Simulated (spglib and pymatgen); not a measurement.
La3Ga in Pm-3m

Space group Pm-3m (No. 221); a = 4.931 Å, b = 4.931 Å, c = 4.931 Å, α = 90.00°, β = 90.00°, γ = 90.00°

| atom | site | symmetry | x | y | z |
|---|---|---|---|---|---|
| La | 3c | 4/mm.m | 0.0000 | 0.5000 | 0.5000 |
| Ga | 1a | m-3m | 0.0000 | 0.0000 | 0.0000 |

Q: What layers does a cut along (110) meet, and what is the surface unit cell?

A: Surface mesh 4.931 Å × 6.973 Å, angle 90.0°, area 34.38 Å². The stacking repeats (up to a lateral shift) every 3.487 Å. Layers (atoms within 0.1 Å grouped), per mesh:

| layer | height (Å) | atoms | gap to next (Å) |
|---|---|---|---|
| 1 | 0.00 | La2 | 1.74 |
| 2 | 1.74 | La Ga | 1.74 |

Structure: Materials Project mp-20487, relaxed with DFT. By spglib and pymatgen, symprec 0.01 Å.
